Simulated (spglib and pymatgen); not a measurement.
Space group I4/mmm (No. 139); a = b = 3.796 Å, c = 12.696 Å, α = β = γ = 90.00°

| atom | site | symmetry | x | y | z |
|---|---|---|---|---|---|
| Tl | 2a | 4/mmm | 0.0000 | 0.0000 | 0.0000 |
| Ni | 4d | -4m2 | 0.0000 | 0.5000 | 0.2500 |
| S | 4e | 4mm | 0.0000 | 0.0000 | 0.3447 |

All S atoms are moved by 0.15 Å along [110], the rest is kept.

Q: Give the symmetry of the changed crystal and its independent sites.

A: Orthorhombic, point group mm2 (order 4, from 16), Pearson symbol oF20. (No energy is implied.) Sites in one of the equivalent settings:

Space group Fmm2 (No. 42); a = 5.369 Å, b = 12.696 Å, c = 5.369 Å, α = 90.00°, β = 90.00°, γ = 90.00°

```csv
atom,site,symmetry,x,y,z
Tl,4a,mm2,0.0000,0.0000,0.0000
Ni,8b,..2,0.2500,0.2500,0.2500
S,8c,m..,0.0000,0.3447,0.0279
```

The structure is the DFT-relaxed one (GGA, GGA+U or r2SCAN) of Materials Project entry mp-559492. Analysis: spglib and pymatgen, 0.01 Å.
